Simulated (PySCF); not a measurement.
C6H7BO2S, SMILES C(c1ccc(B(O)O)s1)=C at its GFN2-xTB optimised geometry (Å):

```
17

C     -2.3928    -2.8551    -0.0019
C     -1.0637    -2.8933    -0.0005
C     -0.2048    -1.7395     0.0000
C      1.1688    -1.7395     0.0000
C      1.7171    -0.4499     0.0000
C      0.7831     0.5577    -0.0004
B      1.0030     2.1024    -0.0045
O     -0.0781     2.9092    -0.0204
O      2.2407     2.6747     0.0073
S     -0.8146    -0.1132    -0.0007
H     -2.9248    -1.9185    -0.0017
H     -2.9850    -3.7531    -0.0021
H     -0.5435    -3.8434    -0.0004
H      1.7581    -2.6399    -0.0003
H      2.7793    -0.2669    -0.0005
H      0.1325     3.8434    -0.0225
H      2.9850     2.0767     0.0189
```

Level of theory: B3LYP/def2-SVP run with PySCF. Cells within 0.4 Å of a nucleus heavier than hydrogen are left out (blank, or x).

Map of the deformation density (molecule minus spherical neutral atoms) (e/bohr³) on the plane z = 0.0 Å:

```
|2222222222222222222222222|
|2222222222222222222222222|
|2222222222222222222222222|
|2222222222211122222222222|
|2222222222211012222222222|
|2222222222228311232222222|
|222222222227x411471122222|
|22222222222328x6xx4122222|
|22222222222112x4343012222|
|2222222222111472111122222|
|2222222222111582111222222|
|2222222222114xx3111222222|
|2222222224xx4278362122222|
|222222221111001xx82122222|
|2222221111262029321222222|
|22222112111xx7x7111222222|
|22222286103xx7x7212222222|
|2222225x44x71129412222222|
|2222213x99x31112112222222|
|2222228611682111122222222|
|2222212211341222222222222|
|2222211111111222222222222|
|2222222222222222222222222|
|2222222222222222222222222|
|2222222222222222222222222|
```
Scale: ten equal steps from -0.030 (start of '0') to 0.099 (end of '9'), in the order '0123456789'; x runs from -6.00 to 6.00, y from -6.00 (bottom) to 6.00 (top).
